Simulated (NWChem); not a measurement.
Species: CH₅NSi₂; SMILES C1=N[SiH2][SiH2]1

```xyz
9

C      1.3192    -0.3792     0.0000
N      1.1524     0.8963     0.0000
Si    -0.6461     1.0726     0.0000
Si    -0.3974    -1.2586     0.0000
H      2.3447    -0.8003     0.0000
H     -1.1491     1.7832     1.2134
H     -1.1491     1.7832    -1.2134
H     -0.7098    -2.0800     1.2124
H     -0.7098    -2.0800    -1.2124
```
Atoms are numbered in this order, from 1.

Results from NWChem. Medium grid unless said otherwise, to which SCAN and Minnesota functionals are sensitive. The geometry was optimised at PBE0/def2-SVP. Hybrids' shares of exact exchange are those that their runs print; pure functionals count as 0. The functionals differ in more than this share.

```csv
row,share of exact exchange,highest occupied level (eV)
PBE/def2-SVP,0.00,-5.36
B97-D/def2-SVP,0.00,-5.35
TPSSh/def2-SVP,0.10,withheld
B3LYP/def2-SVP,0.20,-6.46
M06/def2-SVP,0.27,-6.70
BHandHLYP/def2-SVP,0.50,-7.99
M05-2X/def2-SVP,0.56,-8.03
Hartree-Fock/def2-SVP,1.00,-10.10
```

Question: Fit a straight line of the last column on the one before it, predict the withheld value, and compare with the run.

Answer: 
1. Means of the 7 shown rows: x = 0.361, y = -7.141. Slope Σ(x − x̄)(y − ȳ)/Σ(x − x̄)² = -3.625/0.7621 = -4.757; intercept -5.422.
2. The shown rows scatter about the line by 0.094 (root mean square); the largest residual is -0.19, at BHandHLYP/def2-SVP.
3. At x = 0.10 (TPSSh/def2-SVP; inside the shown range) the line gives -5.90.
4. The run gives -6.01, -0.11 from the line, 1.2 times the scatter.
